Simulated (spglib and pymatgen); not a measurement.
## TaCr$_{2}$ in Fd-3m

Space group Fd-3m, origin choice 1 (No. 227); a = b = c = 6.8979 Å, α = β = γ = 90.00°

```
atom  site  symmetry       x       y       z
----  ----  --------  ------  ------  ------
Ta      8b      -43m  0.5000  0.5000  0.5000
Cr     16c      .-3m  0.1250  0.1250  0.1250
```

### Question
Do the factor-group analysis of the Γ-point phonons.

### Answer
Point group m-3m, 6 atoms in the primitive cell, 18 modes. Γ = T2g + A2u + Eu + 3T1u + T2u. Acoustic: T1u. IR active: 2T1u. Raman active: T2g. Silent: A2u + Eu + T2u. (Labels as in phonopy's character tables, standard setting.)

### Question
Can this crystal be polar, piezoelectric or chiral, and how many independent tensor components has it?

### Answer
| Quantity | Result |
|---|---|
| Point group | m-3m |
| Centre of inversion | yes |
| Chiral (Sohncke) group | no |
| Spontaneous polarisation | forbidden |
| Dielectric tensor | 1 independent; non-zero ε11, ε22, ε33 |
| Piezoelectric tensor | all zero |
| Elastic tensor | 3 independent; non-zero C11, C12, C13, C22, C23, C33, C44, C55, C66 |

(Cartesian frame: a along x, b in the xy plane; Voigt indices.)

Structure: Materials Project mp-2385, relaxed with DFT. (spglib and pymatgen; tolerance 0.01 Å.)
